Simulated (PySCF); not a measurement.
Gas-phase reaction: 5 C₃H₇ (i-propyl) + 2 CH₃Cl ⇌ 4 C₄H₁₀ (isobutane) + CHCl₂

Computed with PySCF and rigid-rotor harmonic-oscillator thermochemistry at 1 bar. † marks an energy on the PBE0/def2-TZVP geometry and frequencies; other levels use their own. MP2 and CCSD(T) freeze the core. 6-31G* has spherical d functions here. Open shells (unrestricted): C₃H₇ (i-propyl) (multiplicity 2), CHCl₂ (multiplicity 2); the rest are closed-shell singlets. B3LYP is the form with VWN-RPA correlation. CHCl₂: computed as isolated molecules; such fragments, hydroxides, amides, oligomers or adducts are transient or little studied in the gas. MP2 isn't extrapolated to the basis-set limit; its ΔH°(298 K) is -775.9 kJ in def2-SVP and -775.7 kJ in def2-TZVPP. CCSD(T) isn't extrapolated to the basis-set limit. The harmonic model lacks anharmonicity and excited electronic states, which grow with temperature; levels with a mode under 35 cm⁻¹ are left out. Internal rotation in C₃H₇ (i-propyl), C₄H₁₀ (isobutane) is treated as a harmonic vibration of one conformer, which makes the entropy rough.

```tsv
level	ΔE electronic, kJ	ΔH°(298 K), kJ	ΔS°(298 K), J/K	ΔG°(1200 K), kJ
B3LYP/6-31G*	-688	-639	-481	-57
B3LYP/def2-TZVP†	-661	-612	-485	-26
CCSD(T)/def2-SVP†	-780	-732	-485	-145
HF/def2-TZVP†	-478	-429	-485	157
M06-2X/def2-TZVP†	-757	-708	-485	-122
MP2/def2-SVP†	-825	-776	-485	-190
MP2/def2-TZVPP†	-825	-776	-485	-189
ωB97M-V/def2-TZVP†	-765	-716	-485	-129
ωB97X-V/def2-TZVP†	-763	-714	-485	-127
```
ΔH° is lowest at MP2/def2-SVP† and highest at HF/def2-TZVP†. No reference value is set beside these.
